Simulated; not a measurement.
Pair distribution function (Ga-N) of GaN (wurtzite), cell Ga48N48, with the crystal as the starting point [in the run: it stayed crystalline; mean temperature 298 K (target 300 K); density 6.08 g/cm³; Γ point only, which a denser mesh shifts by 0.2 GPa in pressure and 0.02 eV/Å in forces], from MD at 298 K. Level of theory: PBEsol (plane waves, PAW). Volume per atom 11.43 Å³, mean pressure 0.0 GPa.

(r (Å), g(r)): (1.18, 0.00); (1.22, 0.00); (1.26, 0.00); (1.30, 0.00); (1.34, 0.00); (1.38, 0.00); (1.42, 0.00); (1.46, 0.00); (1.50, 0.00); (1.54, 0.00); (1.58, 0.00); (1.62, 0.00); (1.66, 0.00); (1.70, 0.00); (1.74, 0.00); (1.78, 0.01); (1.82, 0.24); (1.86, 2.62); (1.90, 9.72); (1.94, 15.7); (1.98, 12.3); (2.02, 5.53); (2.06, 1.35); (2.10, 0.22); (2.14, 0.03); (2.18, 0.00); (2.22, 0.00); (2.26, 0.00); (2.30, 0.00); (2.34, 0.00); (2.38, 0.00); (2.42, 0.00); (2.46, 0.00); (2.50, 0.00); (2.54, 0.00); (2.58, 0.00); (2.62, 0.00); (2.66, 0.00); (2.70, 0.00); (2.74, 0.00); (2.78, 0.00); (2.82, 0.00); (2.86, 0.00); (2.90, 0.00); (2.94, 0.00); (2.98, 0.00); (3.02, 0.01); (3.06, 0.06); (3.10, 0.20); (3.14, 0.44); (3.18, 0.78); (3.22, 0.98); (3.26, 0.91); (3.30, 0.60); (3.34, 0.28); (3.38, 0.08); (3.42, 0.02); (3.46, 0.01); (3.50, 0.04); (3.54, 0.20); (3.58, 0.67); (3.62, 1.76); (3.66, 3.45); (3.70, 5.38); (3.74, 6.18); (3.78, 5.42); (3.82, 3.54); (3.86, 1.74); (3.90, 0.64); (3.94, 0.17); (3.98, 0.04); (4.02, 0.01); (4.06, 0.00); (4.10, 0.00); (4.14, 0.00); (4.18, 0.00); (4.22, 0.00); (4.26, 0.00); (4.30, 0.01); (4.34, 0.05); (4.38, 0.25); (4.42, 0.76); (4.46, 1.67); (4.50, 2.53); (4.54, 2.91); (4.58, 2.49); (4.62, 1.55); (4.66, 0.70); (4.70, 0.28); (4.74, 0.24)

**Question.** From the above, determine where the first shell ends and the number of neighbours in it.

**Answer.** g is nil from 2.2 to 3.0 Å, so any cut there serves; 4.0 N round each Ga and 4.0 Ga round each N in the shell, from n = 4πρ∫r²g(r)dr.
